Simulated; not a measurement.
A user runs the unnamed code on K2InGaI6 (Fm-3m, 10 atoms in the cell) and asks whether the run is sound. The aim is a self-consistent single point with DFT, LDA (PW92), plane waves, default PAW files made with PBE.

Input as run:

Input for the unnamed code:
```yaml
crystal:
  lattice:
    - [0.00000000, 5.71488000, 5.71488000]
    - [5.71488000, 0.00000000, 5.71488000]
    - [5.71488000, 5.71488000, 0.00000000]
  atoms:
    - { symbol: K, position: [0.25000000, 0.25000000, 0.25000000] }
    - { symbol: K, position: [0.75000000, 0.75000000, 0.75000000] }
    - { symbol: In, position: [0.50000000, 0.50000000, 0.50000000] }
    - { symbol: Ga, position: [0.00000000, 0.00000000, 0.00000000] }
    - { symbol: I, position: [0.74910000, 0.25090000, 0.25090000] }
    - { symbol: I, position: [0.25090000, 0.74910000, 0.74910000] }
    - { symbol: I, position: [0.25090000, 0.74910000, 0.25090000] }
    - { symbol: I, position: [0.74910000, 0.25090000, 0.74910000] }
    - { symbol: I, position: [0.25090000, 0.25090000, 0.74910000] }
    - { symbol: I, position: [0.74910000, 0.74910000, 0.25090000] }
basis:
  ecutwfc: 105.0
kpoints:
  mp_grid: { grid: [5, 5, 5] }
hamiltonian:
  xc: lda
  pseudopotentials: { kind: paw }
scf:
  occupations: { method: gaussian, width: 0.1 }
output:
  forces: true
  eigenvalues: true
  stress: true
```

Output, abridged:

```
WARN basis.ecutwfc = 105 eV is below the records' recommended cutoff, and the density's cutoff is lower with it unless basis.ecutrho_ratio is high enough to …
   [... lines left out ...]
Symmetry: 48 space group operations
Space group: Fm-3m (ITA 225), of the structure as read, at distance tolerance 7.2e-5 Å
k-points: 10 of 125
PAW frozen core: K, regenerated for the run's functional, and the local potential with it
PAW frozen core: In, regenerated for the run's functional, and the local potential with it
PAW frozen core: Ga, regenerated for the run's functional, and the local potential with it
PAW frozen core: I, regenerated for the run's functional, and the local potential with it
Initial density: superposition of atomic densities (neutral atoms: chi_scale 0, normalization atom), corrected by the library's trained network
Initial wavefunctions: pseudopotential atomic-orbital guess
Eigensolver: davidson
Functional: x = slater, c = lda
SCF iter   1: F=—  HF=-54181.636245 eV  |F-HF|=—  |Δ(HF+E_count)|=         —  Δρ=7.60e-1  dr2=1.36e3  ethr=1.77e-3  ⟨swp⟩=6.0  Hψ=3500  notcnv=0  defer=5
all-band conjugate gradients solve this SCF's bands
preconditioner: auto → LDOS
SCF iter   2: F=—  HF=-53560.340522 eV  |F-HF|=—  |Δ(HF+E_count)|=    6.21e2  Δρ=3.43e-1  dr2=7.27e2  ethr=1.77e-3  ⟨swp⟩=7.5  Hψ=3977  notcnv=0  defer=81
   [... lines left out ...]
SCF iter  10: F=—  HF=-53293.710475 eV  |F-HF|=—  |Δ(HF+E_count)|=   1.57e-4  Δρ=1.93e-5  dr2=3.78e-6  ethr=3.49e-7  ⟨swp⟩=2.0  Hψ=1000  notcnv=0  defer=67
SCF iter  11: F=—  HF=-53293.710452 eV  |F-HF|=—  |Δ(HF+E_count)|=   2.30e-5  Δρ=1.85e-6  dr2=1.90e-8  ethr=6.85e-11  ⟨swp⟩=9.2  Hψ=3991  notcnv=0
SCF iter  12: F=-53293.710452 eV  HF=-53293.710452 eV  |F-HF|=3.06e-10  |Δ(HF+E_count)|=   3.37e-9  Δρ=2.97e-7  dr2=4.19e-10  ethr=1.30e-11  ⟨swp⟩=1.0  Hψ=2175  notcnv=0
SCF 1 converged in 12 iterations: F = -53293.710452 eV  dr2 = 4.19e-10
Free energy (F): -53293.710452 eV
Internal energy: -53293.653738 eV  (E = F + TS)
E sigma→0 (E₀):  -53293.682095 eV
Entropy (-TS):   -0.056714 eV (-5.671 meV/atom)
Fermi energy:    -1.269590 eV
--- Forces (eV/Å), atoms counted from 1 ---
  atom   1  K      0.00000000    -0.00000000     0.00000000
  atom   2  K      0.00000000    -0.00000000    -0.00000000
  atom   3  In     0.00000000    -0.00000000    -0.00000000
  atom   4  Ga     0.00000000    -0.00000000     0.00000000
  atom   5  I      0.57754421     0.00000000     0.00000000
  atom   6  I     -0.57754421    -0.00000000     0.00000000
  atom   7  I     -0.00000000     0.57754421     0.00000000
   [... lines left out ...]
  atom  10  I     -0.00000000     0.00000000    -0.57754421
--- Stress (GPa, compression-positive) ---
      -60.683411      -0.000000       0.000000
       -0.000000     -60.683411       0.000000
        0.000000       0.000000     -60.683411
  P = ⅓ Tr σ = -60.6834 GPa (-606.834 kbar)
  The stress holds the Pulay correction. Without it, at fixed plane waves, as pw.x and ABINIT print it: P = -2692.1113 GPa
```

### Question
Is this run sound? If not, what is wrong?

### Answer
The run is not sound. The fault is a basis or grid far too coarse for these potentials. The error of an incomplete plane-wave basis or grid does not cancel at such settings. To fix it, restore the cutoff that the potentials need and check convergence. The run converged in 12 iterations without an error; against the sound input the free energy goes up by 301 eV/atom, the pressure goes from 0.89 to -60.68 GPa and the largest force goes from 0.204 to 0.578 eV/Å. At a fixed set of plane waves, without the program's Pulay estimate, the pressure is -2692.11 GPa against 0.87 GPa.

An input that runs soundly differs in these lines (not the only fix; some lines may just follow from the change or write a value another way):
```diff
-basis:
-  ecutwfc: 105.0
```

With that input, the run converged in 8 iterations: free energy E − TS (on the zero of these files) -56299.5357 eV; Fermi level (on the code's own zero) 5.89 eV; pressure 0.89 GPa; largest force (vector length) 0.204 eV/Å (DFT, LDA (PW92), plane waves, default PAW files made with PBE).

On the sound input: the starting cell was generated: these elements placed on a structure prototype, without a prior relaxation; it need not be a known phase or ordering of this composition. Spin-orbit coupling is off. The unnamed code's pressure includes its estimate of the finite-basis (Pulay) stress. The run gives no clean gap (levels at the Fermi energy touch, overlap or are partly filled at this smearing), which alone does not show that the compound is a metal.
